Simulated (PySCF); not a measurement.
Gas-phase reaction: C4H10 (isobutane) → 2 C2H5

Method: PySCF energies (xtb for GFN2) plus ideal-gas RRHO corrections (1 bar). Table values come from the NASA 1993 polynomials. S°(298 K) at PBE0/def2-TZVP differs from the NASA 1993 table for C2H5 (+9 J/mol/K); whether the harmonic model or the table's entry is off was not settled. † marks an energy on the PBE0/def2-TZVP geometry and frequencies; other levels use their own. MP2 freezes the core. Open shells (unrestricted): C2H5 (multiplicity 2); the rest are closed-shell singlets. GFN2 has no spin-polarisation term. B3LYP is the form with VWN-RPA correlation. MP2 isn't extrapolated to the basis-set limit; its ΔH°(298 K) is 392.6 kJ in def2-SVP and 393.7 kJ in def2-TZVPP. The harmonic model lacks anharmonicity and excited electronic states, which grow with temperature; levels with a mode under 35 cm⁻¹ are left out. Internal rotation in C4H10 (isobutane), C2H5 is treated as a harmonic vibration of one conformer, which makes the entropy rough. The table's entry may be an old estimate for C2H5 (not checked at source).

| level | ΔH°(298 K), kJ | minus table | ΔG°(1600 K), kJ |
|---|---|---|---|
| table | 372.3 | - | 62.9 |
| B3LYP/def2-TZVP† | 332.0 | -40.3 | -24.7 |
| GFN2-xTB | 488.3 | 116.0 | 122.4 |
| HF/def2-TZVP† | 237.3 | -135.0 | -119.4 |
| MP2/def2-SVP† | 392.6 | 20.3 | 36.0 |
| LDA/def2-TZVP† | 432.9 | 60.6 | 76.3 |
